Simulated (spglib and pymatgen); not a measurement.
# Rb(PRu)₂ in I4/mmm

Space group I4/mmm (No. 139); a = b = 4.032 Å, c = 13.212 Å, α = β = γ = 90.00°

```tsv
atom	site	symmetry	x	y	z
Rb	2a	4/mmm	0.0000	0.0000	0.0000
P	4e	4mm	0.0000	0.0000	0.3335
Ru	4d	-4m2	0.0000	0.5000	0.2500
```

The cell is strained by -3 % along [110]; perpendicular directions and fractional coordinates are kept.

Problem. Which space group has the crystal after this change?

Solution. Orthorhombic, point group mmm (order 8, from 16), Pearson symbol oF20. Sites in one of the equivalent settings:

Space group Fmmm (No. 69); a = 5.531 Å, b = 5.702 Å, c = 13.212 Å, α = β = γ = 90.00°

```tsv
atom	site	symmetry	x	y	z
Rb	4a	mmm	0.0000	0.0000	0.0000
P	8i	mm2	0.0000	0.0000	0.3335
Ru	8f	222	0.2500	0.2500	0.2500
```

The structure is the DFT-relaxed one (GGA, GGA+U or r2SCAN) of Materials Project entry mp-1206858. (spglib and pymatgen; tolerance 0.01 Å.)
